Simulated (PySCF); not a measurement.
Gas-phase reaction: Na2 → 2 Na

Computed with PySCF (xtb for GFN2) and rigid-rotor harmonic-oscillator thermochemistry at 1 bar. 'Table' is the NASA 1993 thermochemical table (part measured, part estimated). After a fit of one offset per element over all species, the range-separated, M06-2X, PBE0/def2-QZVP and CCSD(T)/def2-TZVPP enthalpies, where run, lie to one side of the table for Na2 (-22 kJ/mol): a fault of the table's entry, another state or a shared error of the levels is possible; this was not checked at source. † marks an energy on the PBE0/def2-TZVP geometry and frequencies; other levels use their own. MP2 freezes the core. 6-31G* has spherical d functions here. Open shells (unrestricted): Na (multiplicity 2); the rest are closed-shell singlets. GFN2 has no spin-polarisation term. B3LYP is the form with VWN-RPA correlation. For Na the outer core is correlated in a valence basis, which is rough. MP2 isn't extrapolated to the basis-set limit. The table's entry may be an old estimate for Na2 (not checked at source).

```json
[
 {"level": "table", "ΔH°(298 K), kJ": "72.6"},
 {"level": "B3LYP/6-31G*", "ΔH°(298 K), kJ": "72.3"},
 {"level": "B3LYP/def2-TZVP†", "ΔH°(298 K), kJ": "72.3"},
 {"level": "BLYP/def2-TZVP†", "ΔH°(298 K), kJ": "75.3"},
 {"level": "GFN2-xTB", "ΔH°(298 K), kJ": "[?]"},
 {"level": "MP2/def2-SVP†", "ΔH°(298 K), kJ": "[?]"},
 {"level": "PBE/def2-SVP", "ΔH°(298 K), kJ": "78.1"},
 {"level": "PBE/def2-TZVP†", "ΔH°(298 K), kJ": "76.0"},
 {"level": "PBE0/def2-TZVP", "ΔH°(298 K), kJ": "[?]"},
 {"level": "r2SCAN/def2-TZVP†", "ΔH°(298 K), kJ": "59.2"},
 {"level": "LDA/def2-TZVP†", "ΔH°(298 K), kJ": "[?]"}
]
```

Question: What belongs in the gaps?

Answer: 
- GFN2-xTB, ΔH°(298 K), kJ: 214.8
- MP2/def2-SVP†, ΔH°(298 K), kJ: 43.3
- PBE0/def2-TZVP, ΔH°(298 K), kJ: 67.8
- LDA/def2-TZVP†, ΔH°(298 K), kJ: 86.1
